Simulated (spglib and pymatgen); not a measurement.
Film: Y3CBr3, R-3, hexagonal axes (No. 148), a = b = 6.5525 Å, c = 30.0378 Å, α = β = 90.00°, γ = 120.00°.

Substrate: Pt, Fm-3m (No. 225), a = b = c = 3.9432 Å, α = β = γ = 90.00°; face (111).

Q: Find a small coincidence cell for low-index faces of Y3CBr3 on Pt (111), and its misfit.

A: Several could match; the one computed here: lattice matching after Zur and McGill, cells up to 250 Å², about 3 % in length and 1 % in angle, strain as put on the film; geometry alone, chemistry at the interface ignored.

```
film face  film meshes  substrate meshes  area (Å²)  side 1 (Å)  side 2 (Å)  angle (°)  strain 1 (%)  strain 2 (%)
---------  -----------  ----------------  ---------  ----------  ----------  ---------  ------------  ------------
(001)                3                16      107.7       11.15       11.15       60.0          -1.7          -1.7
(100)             none                 –          –           –           –          –             –             –
(110)             none                 –          –           –           –          –             –             –
(012)             none                 –          –           –           –          –             –             –
```

Pt: Coordinates from mp-126 of the Materials Project (computed, not measured).

Structure: Materials Project mp-1216138, relaxed with DFT. By spglib and pymatgen, symprec 0.01 Å.
